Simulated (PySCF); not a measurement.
Gas-phase reaction: 2 GaH + Cl₂ ⇌ GaH₂Cl + GaCl

Method: PySCF energies (xtb for GFN2) plus ideal-gas RRHO corrections (1 bar). † marks an energy on the PBE0/def2-TZVP geometry and frequencies; other levels use their own. MP2 and CCSD(T) freeze the core. All species are closed-shell singlets. B3LYP is the form with VWN-RPA correlation. Ga: all electrons, no relativistic terms. GaH, GaH₂Cl: computed as isolated molecules; such fragments, hydroxides, amides, oligomers or adducts are transient or little studied in the gas. MP2 isn't extrapolated to the basis-set limit; its ΔH°(298 K) is -623.1 kJ in def2-SVP and -610.7 kJ in def2-TZVPP. CCSD(T) isn't extrapolated to the basis-set limit; its ΔH°(298 K) is -583.4 kJ in def2-SVP and -575.2 kJ in def2-TZVPP. The harmonic model lacks anharmonicity and excited electronic states, which grow with temperature; levels with a mode under 35 cm⁻¹ are left out.

```csv
level,"ΔE electronic, kJ","ΔH°(298 K), kJ","ΔS°(298 K), J/K","ΔG°(1200 K), kJ"
B3LYP/def2-TZVP†,-554,-542,-118,-401
CCSD(T)/def2-SVP†,-596,-583,-118,-443
GFN2-xTB,-524,-509,-120,-364
M06-2X/def2-TZVP†,-589,-576,-118,-435
MP2/def2-TZVPP†,-623,-611,-118,-470
PBE/def2-SVP,-585,-573,-119,-431
ωB97X-V/def2-TZVP†,-591,-578,-118,-438
```
ΔH° is lowest at MP2/def2-TZVPP† and highest at GFN2-xTB. No reference value is set beside these.
